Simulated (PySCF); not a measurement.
Gas-phase reaction: 4 HCHO (formaldehyde) + 2 CH3 + C2H2 (acetylene) = 4 CH3CHO (ethanal)

Computed with PySCF (xtb for GFN2) and rigid-rotor harmonic-oscillator thermochemistry at 1 bar. 'Table' is the NASA 1993 thermochemical table (part measured, part estimated). † marks an energy on the PBE0/def2-TZVP geometry and frequencies; other levels use their own. CCSD(T) freezes the core. 6-31G* has spherical d functions here. Open shells (unrestricted): CH3 (multiplicity 2); the rest are closed-shell singlets. GFN2 has no spin-polarisation term. B3LYP is the form with VWN-RPA correlation. CCSD(T) isn't extrapolated to the basis-set limit; its ΔH°(298 K) is -739.9 kJ in def2-SVP and -731.9 kJ in def2-TZVPP. The harmonic model lacks anharmonicity and excited electronic states, which grow with temperature; levels with a mode under 35 cm⁻¹ are left out. Internal rotation in CH3CHO (ethanal) is treated as a harmonic vibration of one conformer, which makes the entropy rough.

```
level              ΔH°(298 K), kJ  minus table  ΔG°(600 K), kJ
-----------------  --------------  -----------  --------------
table                      -752.4            -          -504.2
B3LYP/6-31G*               -775.4        -23.0          -521.4
CCSD(T)/def2-SVP†          -739.9         12.5          -487.7
GFN2-xTB                   -969.9       -217.5          -718.2
M06-2X/def2-TZVP†          -763.4        -11.0          -511.1
PBE0/def2-TZVP             -791.9        -39.5          -539.6
r2SCAN/def2-TZVP†          -761.6         -9.2          -509.4
```
